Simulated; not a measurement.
# A self-consistent single point of VSi (Pm-3m, 2 atoms in the cell) with the unnamed code

Method: PBE (plane waves, PAW; the unnamed code).

Input as run:

Input for the unnamed code:
```yaml
crystal:
  lattice:
    - [2.963705, 0.000000, 0.000000]
    - [0.000000, 2.963705, 0.000000]
    - [0.000000, 0.000000, 2.963705]
  atoms:
    - { symbol: V, position: [0.000000, 0.000000, 0.000000], spin: 2.0 }
    - { symbol: Si, position: [0.500000, 0.500000, 0.500000] }
basis:
  ecutwfc: 420.0 eV
kpoints:
  mp_grid: { grid: [11, 11, 11] }
hamiltonian:
  xc: pbe
  pseudopotentials: { kind: paw }
magnetization:
  spin_polarized: true
scf:
  occupations: { method: methfessel_paxton, width: 0.1 eV }
output:
  forces: true
  eigenvalues: true
  stress: true
```

Output, abridged:

```
WARN dft: RAYON_NUM_THREADS=1 ignored (pool sized by the plan → 1); use --threads N
Pseudopotentials: kind: paw
Pseudopotential: V, paw, valence charge 13
Pseudopotential: Si, paw, valence charge 4
Crystal: 2 atoms, lattice volume = 26.032 Å³
Basis set: ecut = 420 eV, 485 PW (Γ), exchange–correlation on 40×40×40 points (8 copies of the dense FFT grid, shifted against one another)
Bands: 14, of which v1, the nominal top of the filled ones, is band 9 counted from 1 (8 counted from 0)
Symmetry: 48 space group operations
Space group: Pm-3m (ITA 221), of the structure as read, at distance tolerance 3.0e-5 Å
Magnetic group: BNS 221.92 (UNI 1594), of the structure as read, at distance tolerance 3.0e-5 Å
k-points: 56 of 1331
Initial density: superposition of atomic densities (chi_scale 0.1, normalization cell)
Starting moments: Σ|m| = 2 μB on 1 of 2 sites
Initial wavefunctions: pseudopotential atomic-orbital guess
Eigensolver: davidson
Functional: x = pbe(κ = 0.804, μ = 0.2195149727645171), c = pbe(β = 0.06672455060314922)
SCF iter   1: F=—  HF=-3549.209631 eV  |F-HF|=—  |Δ(HF+E_count)|=         —  Δρ=1.23e-1 (↑1.23e-1 ↓5.75e-2)  dr2=1.53e0  dr2_m=1.87e0  M=0.403 μB ∫|m|=0.409 μB  β_m=0.30  ethr=3.10e-3  ⟨swp⟩=4.4  Hψ=7341  notcnv=0
Mixer restart at iter 1: flushing history
all-band conjugate gradients solve this SCF's bands
preconditioner: auto → none
SCF iter   2: F=—  HF=-3548.255965 eV  |F-HF|=—  |Δ(HF+E_count)|=   9.54e-1  Δρ=7.38e-2 (↑7.38e-2 ↓5.30e-2)  dr2=2.43e-1  dr2_m=9.30e-1  M=0.358 μB ∫|m|=0.371 μB  β_m=0.54  ethr=3.10e-3  ⟨swp⟩=2.8  Hψ=3692  notcnv=0  defer=93
SCF iter   3: F=—  HF=-3548.452676 eV  |F-HF|=—  |Δ(HF+E_count)|=   1.97e-1  Δρ=3.15e-2 (↑3.15e-2 ↓1.17e-2)  dr2=1.41e-1  dr2_m=1.06e-1  M=0.194 μB ∫|m|=0.204 μB  β_m=0.54  ethr=1.43e-3  ⟨swp⟩=2.3  Hψ=2606  notcnv=0  defer=94
SCF iter   4: F=—  HF=-3548.452811 eV  |F-HF|=—  |Δ(HF+E_count)|=   1.35e-4  Δρ=6.45e-3 (↑1.67e-3 ↓6.45e-3)  dr2=1.02e-2  dr2_m=2.97e-3  M=0.087 μB ∫|m|=0.095 μB  β_m=0.77  ethr=8.27e-4  ⟨swp⟩=2.3  Hψ=2798  notcnv=0  defer=96
SCF iter   5: F=—  HF=-3548.460828 eV  |F-HF|=—  |Δ(HF+E_count)|=   8.02e-3  Δρ=1.27e-3 (↑1.23e-3 ↓1.27e-3)  dr2=1.41e-3  dr2_m=3.70e-5  M=0.022 μB ∫|m|=0.023 μB  β_m=0.77  ethr=6.02e-5  ⟨swp⟩=2.0  Hψ=3248  notcnv=0  defer=87
SCF iter   6: F=—  HF=-3548.461152 eV  |F-HF|=—  |Δ(HF+E_count)|=   3.25e-4  Δρ=6.23e-4 (↑6.23e-4 ↓2.87e-4)  dr2=1.07e-4  dr2_m=3.93e-5  M=0.014 μB ∫|m|=0.014 μB  β_m=0.83  ethr=8.30e-6  ⟨swp⟩=2.9  Hψ=2592  notcnv=0  defer=87
SCF iter   7: F=—  HF=-3548.461210 eV  |F-HF|=—  |Δ(HF+E_count)|=   5.76e-5  Δρ=4.50e-4 (↑4.50e-4 ↓1.44e-4)  dr2=7.88e-5  dr2_m=1.13e-5  M=0.006 μB ∫|m|=0.006 μB  β_m=0.92  ethr=6.29e-7  ⟨swp⟩=1.6  Hψ=1732  notcnv=0  defer=87
SCF iter   8: F=—  HF=-3548.455706 eV  |F-HF|=—  |Δ(HF+E_count)|=         —  Δρ=1.01e-4 (↑1.01e-4 ↓9.31e-5)  dr2=9.93e-6  dr2_m=9.45e-8  M=0.001 μB ∫|m|=0.001 μB  β_m=0.92  ethr=4.64e-7  ⟨swp⟩=2.3  Hψ=2161  notcnv=0  defer=87
Mixer restart at iter 8: flushing history
iteration 8: the input's own smearing fills from here on; a Gaussian of 0.1 eV has filled iterations ahead of it
SCF iter   9: F=—  HF=-3548.455724 eV  |F-HF|=—  |Δ(HF+E_count)|=   1.85e-5  S|Δr|=    0.00e0  Δρ=3.07e-4 (↑2.82e-4 ↓3.07e-4)  dr2=1.11e-4  dr2_m=5.11e-8  M=0.001 μB ∫|m|=0.001 μB  β_m=0.92  ethr=5.84e-8  ⟨swp⟩=2.0  Hψ=2456  notcnv=0  defer=87
SCF iter  10: F=—  HF=-3548.455704 eV  |F-HF|=—  |Δ(HF+E_count)|=   1.99e-5  S|Δr|=    0.00e0  Δρ=4.16e-5 (↑4.16e-5 ↓1.99e-5)  dr2=8.00e-7  dr2_m=4.45e-8  M=0.001 μB ∫|m|=0.001 μB  β_m=0.83  ethr=5.84e-8  ⟨swp⟩=2.0  Hψ=2456  notcnv=0  defer=87
SCF iter  11: F=—  HF=-3548.455704 eV  |F-HF|=—  |Δ(HF+E_count)|=   1.41e-7  S|Δr|=    0.00e0  Δρ=1.12e-5 (↑1.09e-5 ↓1.12e-5)  dr2=5.29e-9  dr2_m=2.80e-8  M=0.001 μB ∫|m|=0.001 μB  β_m=0.91  ethr=5.88e-10  ⟨swp⟩=5.0  Hψ=6498  notcnv=0
SCF iter  12: F=—  HF=-3548.455704 eV  |F-HF|=—  |Δ(HF+E_count)|=   2.22e-8  S|Δr|=    0.00e0  Δρ=8.43e-6 (↑8.43e-6 ↓6.04e-6)  dr2=1.60e-9  dr2_m=1.22e-8  M=0.000 μB ∫|m|=0.000 μB  β_m=0.96  ethr=3.11e-11  ⟨swp⟩=3.0  Hψ=3928  notcnv=0
SCF iter  13: F=—  HF=-3548.455704 eV  |F-HF|=—  |Δ(HF+E_count)|=   1.38e-8  S|Δr|=    0.00e0  Δρ=1.41e-6 (↑8.73e-7 ↓1.41e-6)  dr2=4.06e-10  dr2_m=2.43e-10  M=0.000 μB ∫|m|=0.000 μB  β_m=0.98  ethr=9.41e-12  ⟨swp⟩=3.0  Hψ=3921  notcnv=0
SCF iter  14: F=-3548.455704 eV  HF=-3548.455704 eV  |F-HF|=8.64e-12  |Δ(HF+E_count)|=  5.09e-10  S|Δr|=    0.00e0  Δρ=3.07e-7 (↑3.07e-7 ↓2.66e-7)  dr2=2.05e-11  dr2_m=1.48e-11  M=-0.000 μB ∫|m|=0.000 μB  ethr=2.39e-12  ⟨swp⟩=2.2  Hψ=2996  notcnv=0
SCF 1 converged in 14 iterations: F = -3548.455704 eV  dr2 = 2.05e-11
WARN: the starting moments were not kept: the SCF closed with an absolute magnetisation of 6.4e-6 μB, where they sum to 2 μB in size (1 site) …
Stability not checked (fill_not_monotonic)
SCF converged after 14 iterations
Magnetization: -0.0000 μB (8.5000 up, 8.5000 down)
Absolute magnetization: 0.0000 μB (∫|ρ↑−ρ↓|, with the PAW one-centre terms)
Spin contamination: 0.0000 ħ² per cell (⟨S²⟩ above its minimum at these occupations)
Per-site moments (μB) at R_I (Å): [(-2.398157809421036e-6, 1.058740575470721), (-8.705963561403782e-7, 1.058740575470721)]
Free energy (F): -3548.455704 eV
Harris-Foulkes:  -3548.455704 eV  (|F-HF|=8.64e-12)
Internal energy: -3548.455821 eV  (E = F + TS)
E sigma→0 (E₀):  -3548.455733 eV
Entropy (-TS):   0.000117 eV (0.058 meV/atom)
Fermi energy:    14.706727 eV
--- Per-component energies (eV) ---
  E_band       = -137.277228
  E_kinetic    = 380.943281
  E_local      = -1154.635085  (includes V_loc(G=0)·N_el)
  E_nonlocal   = -19.106980
  E_hartree    = 535.991184
  E_xc         = -187.433812
  E_vxc        = -214.575217  (∫ρ·V_xc dr)
  E_paw        = -1626.448836  (= ΣΔE_a)
  E_vpaw       = -201.886076  (= ΣTr[D̂ρ^β])
  E_aug_tail   = 0.000289  (compensation charges beyond the density's cutoff)
  E_ewald      = -1477.765860
  E_smearing   = 0.000117  (= −TS)
  E_closure    = -0.000000  (closes the sum)
  Σ components = -3548.455704   (vs F -3548.455704, Δ=0.00e0)
--- Forces (eV/Å), atoms counted from 1 ---
  atom   1  V     -0.00000000     0.00000000     0.00000000
  atom   2  Si    -0.00000000     0.00000000     0.00000000
  max |Σ_I F_I| component: 9.20e-31 eV/Å
--- Stress (GPa, compression-positive) ---
        1.423684      -0.000000      -0.000000
        0.000000       1.423684       0.000000
        0.000000       0.000000       1.423684
  P = ⅓ Tr σ = 1.4237 GPa (14.237 kbar)
  The stress holds the Pulay correction. Without it, at fixed plane waves, as pw.x and ABINIT print it: P = 1.3665 GPa
--- Band table (eV; the first three rows and the last of 112) ---
  k-point 0 ↑: bands = ["-49.1242", "-22.9145", "-22.9145", "-22.9145", "2.6437", "12.5919", "12.5919", "16.1245", "16.1245", "16.1245", "17.7954", "17.7954", "17.7954", "23.6546"]
  k-point 1 ↑: bands = ["-49.1226", "-22.9314", "-22.9130", "-22.9130", "2.7883", "12.4402", "12.6619", "15.7579", "15.7579", "16.1437", "17.3604", "18.2658", "18.2658", "23.4693"]
  k-point 2 ↑: bands = ["-49.1185", "-22.9763", "-22.9090", "-22.9090", "3.2146", "11.8365", "12.8593", "15.1413", "15.1413", "16.1957", "16.7871", "19.2026", "19.2026", "22.9627"]
  k-point 55 ↓: bands = ["-49.0687", "-23.0629", "-23.0623", "-23.0623", "9.5230", "10.0746", "10.0746", "12.6820", "16.7132", "16.7132", "17.0254", "18.1221", "18.1221", "20.8656"]
```

The run converged in 14 iterations.

The starting cell was generated: these elements placed on a structure prototype, without a prior relaxation; it need not be a known phase or ordering of this composition. The starting moments vanished: the run ended non-magnetic, which need not be the lowest state. The program warned that a starting moment was not kept. The unnamed code's pressure includes its estimate of the finite-basis (Pulay) stress.
